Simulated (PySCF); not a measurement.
Gas-phase reaction: 3 (CH₃)₂SiH₂ + 3 H₃SiCCH = 6 CH₃SiH + 2 C₃H₆ (cyclic)

Computed with PySCF and rigid-rotor harmonic-oscillator thermochemistry at 1 bar. † marks an energy on the PBE0/def2-TZVP geometry and frequencies; other levels use their own. CCSD(T) freezes the core. 6-31G* has spherical d functions here. All species are closed-shell singlets. CH₃SiH: computed as isolated molecules; such fragments, hydroxides, amides, oligomers or adducts are transient or little studied in the gas. CCSD(T) isn't extrapolated to the basis-set limit; its ΔH°(298 K) is 827.5 kJ in def2-SVP and 903.2 kJ in def2-TZVPP. The harmonic model lacks anharmonicity and excited electronic states, which grow with temperature; levels with a mode under 35 cm⁻¹ are left out. Internal rotation in (CH₃)₂SiH₂, CH₃SiH is treated as a harmonic vibration of one conformer, which makes the entropy rough.

```json
[
 {"level": "BLYP/def2-TZVP†", "ΔE electronic, kJ": "829", "ΔH°(298 K), kJ": "866", "ΔS°(298 K), J/K": "345", "ΔG°(2500 K), kJ": "154"},
 {"level": "CCSD(T)/def2-TZVPP†", "ΔE electronic, kJ": "866", "ΔH°(298 K), kJ": "903", "ΔS°(298 K), J/K": "345", "ΔG°(2500 K), kJ": "191"},
 {"level": "HF/6-31G*", "ΔE electronic, kJ": "804", "ΔH°(298 K), kJ": "846", "ΔS°(298 K), J/K": "336", "ΔG°(2500 K), kJ": "155"},
 {"level": "PBE0/def2-QZVP†", "ΔE electronic, kJ": "804", "ΔH°(298 K), kJ": "842", "ΔS°(298 K), J/K": "345", "ΔG°(2500 K), kJ": "130"},
 {"level": "PBE0/def2-SVP†", "ΔE electronic, kJ": "748", "ΔH°(298 K), kJ": "785", "ΔS°(298 K), J/K": "345", "ΔG°(2500 K), kJ": "73"},
 {"level": "ωB97M-V/def2-TZVP†", "ΔE electronic, kJ": "825", "ΔH°(298 K), kJ": "862", "ΔS°(298 K), J/K": "345", "ΔG°(2500 K), kJ": "151"},
 {"level": "ωB97X-V/def2-TZVP†", "ΔE electronic, kJ": "867", "ΔH°(298 K), kJ": "904", "ΔS°(298 K), J/K": "345", "ΔG°(2500 K), kJ": "193"}
]
```
ΔH° is lowest at PBE0/def2-SVP† and highest at ωB97X-V/def2-TZVP†. No reference value is set beside these.
